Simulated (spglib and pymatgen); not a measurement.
## LiNd(MoO4)2: one structure

A powder of LiNd(MoO₄)₂ is tetragonal.

Simulated powder pattern, Ag Kα, λ = 0.560885 Å (kinematic, ideal powder, no thermal factors, no anomalous dispersion; the 18 strongest lines at most, above 1 %, up to 2θ = 30°):

| 2θ (°) | I/Imax (%) |
|---|---|
| 5.61 | 16 |
| 6.68 | 27 |
| 8.57 | 12 |
| 10.25 | 100 |
| 10.38 | 11 |
| 11.23 | 12 |
| 12.13 | 18 |
| 13.37 | 8.6 |
| 13.86 | 10 |
| 14.15 | 9.8 |
| 16.56 | 35 |
| 17.19 | 15 |
| 18.96 | 19 |
| 20.05 | 32 |
| 20.58 | 13 |
| 25.70 | 25 |
| 27.33 | 7.1 |
| 29.64 | 8.9 |

**Question.** Assign Miller indices and find the cell.

**Answer.** Centring I, a = 5.308 Å, b = 5.308 Å, c = 11.461 Å, α = 90.00°, β = 90.00°, γ = 90.00°. Lines: 5.61° (002), 6.68° (101), 8.57° (110), 10.25° (112), 10.38° (103), 11.23° (004), 12.13° (200), 13.37° (202), 13.86° (121)+(211), 14.15° (114), 16.56° (204), 17.19° (220), 18.96° (116), 20.05° (132)+(312), 20.58° (224), 25.70° (316)+(208), 27.33° (240)+(420), 29.64° (424)+(244). The structure behind the pattern has space group I-4 (No. 82); the lines alone need not fix it.

Structure: Materials Project mp-1222327, relaxed with DFT. Analysis: spglib and pymatgen, 0.01 Å.
